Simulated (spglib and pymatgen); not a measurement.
# Ba5Al5Pb structure problem

This cell was written in a non-standard basis with a shifted origin.

```
Ba5Al5Pb
1.0
   -3.08618     4.51960     2.67487
    4.66412    10.59702    -5.58791
   -9.10538     4.99233     1.86746
Al Ba Pb
5 5 1
Direct
  0.74560   0.97673   0.29472
  0.21405   0.97673   0.29472
  0.09380   0.80263   0.94343
  0.39740   0.15083   0.29163
  0.27714   0.97673   0.76317
  0.14926   0.27490   0.74904
  0.74560   0.47673   0.61753
  0.40322   0.14792   0.95539
  0.34194   0.67856   0.15270
  0.08798   0.80554   0.61301
  0.74560   0.47673   0.28420
```

Question: Determine the space group and list the independent atoms.

Answer: Hexagonal, point group -6m2, Pearson symbol hP11; the primitive cell holds 11 atoms. Sites, in one of the equivalent choices of origin:

Space group P-6m2 (No. 187); a = b = 6.091 Å, c = 11.321 Å, α = β = 90.00°, γ = 120.00°

```tsv
atom	site	symmetry	x	y	z
Ba	2i	3m.	0.6667	0.3333	0.2018
Ba	2g	3m.	0.0000	0.0000	0.3288
Ba	1c	-6m2	0.3333	0.6667	0.0000
Al	2h	3m.	0.3333	0.6667	0.3259
Al	3k	mm2	0.5105	0.0210	0.5000
Pb	1a	-6m2	0.0000	0.0000	0.0000
```

Structure: Materials Project mp-568809, relaxed with DFT. (spglib and pymatgen; tolerance 0.01 Å.)
